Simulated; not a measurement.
Job for the program: R-CCSD(T)/cc-pVDZ on C4H10O (SMILES CCCCO).

Input for the program:
```yaml
crystal:
  periodic: [false, false, false]
  atoms:
    - {symbol: C, position_ang: [1.83922759, -0.08403330, 0.42398601]}
    - {symbol: C, position_ang: [0.89785373, 0.14354098, -0.75808389]}
    - {symbol: C, position_ang: [-0.51939763, -0.39182151, -0.53826920]}
    - {symbol: C, position_ang: [-1.28543896, 0.32750963, 0.56378066]}
    - {symbol: O, position_ang: [-2.60483320, -0.17863936, 0.74067134]}
    - {symbol: H, position_ang: [2.85160460, 0.24817204, 0.18780668]}
    - {symbol: H, position_ang: [1.88872268, -1.14417085, 0.68456311]}
    - {symbol: H, position_ang: [1.51616063, 0.45980729, 1.31311376]}
    - {symbol: H, position_ang: [1.31740303, -0.33633566, -1.64611698]}
    - {symbol: H, position_ang: [0.84940872, 1.21344848, -0.98667860]}
    - {symbol: H, position_ang: [-1.08563681, -0.29510056, -1.47204454]}
    - {symbol: H, position_ang: [-0.48483503, -1.45965942, -0.30203436]}
    - {symbol: H, position_ang: [-1.30757650, 1.40644426, 0.35687711]}
    - {symbol: H, position_ang: [-0.79747222, 0.19155378, 1.52891069]}
    - {symbol: H, position_ang: [-3.07519061, -0.10071582, -0.09648179]}
basis:
  gaussian:
    orbitals: cc-pVDZ
magnetization: {spin_polarized: false}
correlation: {method: ccsd_t, electrons: outside_noble_gas}
scf: {lower_state_search: off}
```

The log:

```
WARN dft: RAYON_NUM_THREADS=2 ignored (pool sized by the plan → 2); use --threads N
Functional definition: HF
these checks for a lower state are left out or cut short: stability, starts, cluster_reference, orbital_swaps, neighbouring_geometries, increment
integrals: 0.20 GiB planned
1082 factors; integrals over basis functions are off by at most 1.2e-3 eV
mean field: 0.35 GiB planned
mean field evaluation 1: about -6313.9616 eV, gradient 3.6e1 eV
mean field evaluation 2: about -6314.1631 eV, gradient 3.6e1 eV
mean field evaluation 4: about -6317.4882 eV, gradient 4.0e0 eV
mean field evaluation 8: about -6317.5354 eV, gradient 2.0e-1 eV
mean field -6317.53556160 eV, -232.1651497095 hartree, gradient 1.3e-6 eV, S^2 0.000000; 0 other end points of the search recorded, 0 dependent functions left out
5 core orbitals not correlated
reference -6317.53556160 eV, -232.1651497095 hartree; 16, 16 occupied and 99, 99 virtual orbitals, 1082 factors
second order -20.89559693 eV of doubles, -0.00000000 eV of singles
coupled cluster: 0.70 GiB planned
cycle   1  -21.98641100 eV  change    -1.1e0 eV  update   8.7e-2
cycle   2  -22.52749282 eV  change   -5.4e-1 eV  update   2.5e-2
cycle   3  -22.61485119 eV  change   -8.7e-2 eV  update   9.9e-3
cycle   4  -22.61624357 eV  change   -1.4e-3 eV  update   2.3e-3
cycle   5  -22.61738538 eV  change   -1.1e-3 eV  update   8.1e-4
cycle   6  -22.61767075 eV  change   -2.9e-4 eV  update   2.3e-4
cycle   7  -22.61759063 eV  change    8.0e-5 eV  update   8.5e-5
cycle   8  -22.61757620 eV  change    1.4e-5 eV  update   3.1e-5
perturbative correction -0.61327065 eV, -0.0225372808 hartree
Total energy: -6340.76640845 eV, -233.0188675847 hartree
Checks for a lower state left out: stability, starts, cluster_reference, orbital_swaps, neighbouring_geometries, increment
```

Self-consistency was reached.

Cost: around 25 core-seconds (rough).
